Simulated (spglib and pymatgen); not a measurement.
Space group P6₃/mmc (No. 194); a = 4.767 Å, b = 4.767 Å, c = 7.366 Å, α = 90.00°, β = 90.00°, γ = 120.00°

| atom | site | symmetry | x | y | z |
|---|---|---|---|---|---|
| Ce | 2a | -3m. | 0.0000 | 0.0000 | 0.0000 |
| Zn | 2d | -6m2 | 0.6667 | 0.3333 | 0.2500 |
| In | 2c | -6m2 | 0.3333 | 0.6667 | 0.2500 |

Task: Compute the powder pattern for Cu Kα radiation (λ = 1.54184 Å).

Result: Simulated powder pattern, Cu Kα, λ = 1.54184 Å (kinematic, ideal powder, no thermal factors, no anomalous dispersion; the 30 strongest lines at most, above 1 %, up to 2θ = 90°):

| 2θ (°) | I/Imax (%) | hkl |
|---|---|---|
| 21.52 | 4.7 | (1 0 -1 0) |
| 24.17 | 1.9 | (0002) |
| 24.72 | 5.9 | (1 0 -1 1) |
| 32.58 | 100 | (1 0 -1 2) |
| 37.74 | 66 | (1 1 -2 0) |
| 42.85 | 1.4 | (1 0 -1 3) |
| 45.32 | 2.0 | (1 1 -2 2) |
| 45.64 | 1.1 | (2 0 -2 1) |
| 49.50 | 10 | (0004) |
| 50.70 | 28 | (2 0 -2 2) |
| 63.88 | 27 | (1 1 -2 4) |
| 64.90 | 26 | (2 1 -3 2) |
| 68.14 | 11 | (3 0 -3 0) |
| 80.61 | 7.0 | (2 2 -4 0) |
| 81.86 | 6.9 | (1 0 -1 6) |
| 88.75 | 11 | (3 0 -3 4) |
| 89.67 | 11 | (3 1 -4 2) |

The structure is the DFT-relaxed one (GGA, GGA+U or r2SCAN) of Materials Project entry mp-1006399. (spglib and pymatgen; tolerance 0.01 Å.)
